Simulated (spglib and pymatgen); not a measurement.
**Nd2Fe2Si2C in C2/m**

Space group C2/m (No. 12); a = 10.8139 Å, b = 3.9989 Å, c = 6.9711 Å, α = 90.00°, β = 128.60°, γ = 90.00°

| atom | site | symmetry | x | y | z |
|---|---|---|---|---|---|
| Nd | 4i | m | 0.0584 | 0.0000 | 0.7992 |
| Fe | 4i | m | 0.3044 | 0.0000 | 0.4122 |
| Si | 4i | m | 0.1768 | 0.5000 | 0.2393 |
| C | 2d | 2/m | 0.0000 | 0.5000 | 0.5000 |

Generate every atomic position in the conventional cell.

14 atoms, in fractional coordinates:

```csv
atom,x,y,z
Nd,0.0584,0.0000,0.7992
Nd,0.4416,0.5000,0.2008
Nd,0.5584,0.5000,0.7992
Nd,0.9416,0.0000,0.2008
Fe,0.1956,0.5000,0.5878
Fe,0.3044,0.0000,0.4122
Fe,0.6956,0.0000,0.5878
Fe,0.8044,0.5000,0.4122
Si,0.1768,0.5000,0.2393
Si,0.3232,0.0000,0.7607
Si,0.6768,0.0000,0.2393
Si,0.8232,0.5000,0.7607
C,0.0000,0.5000,0.5000
C,0.5000,0.0000,0.5000
```

The structure is the DFT-relaxed one (GGA, GGA+U or r2SCAN) of Materials Project entry mp-6638. (spglib and pymatgen; tolerance 0.01 Å.)
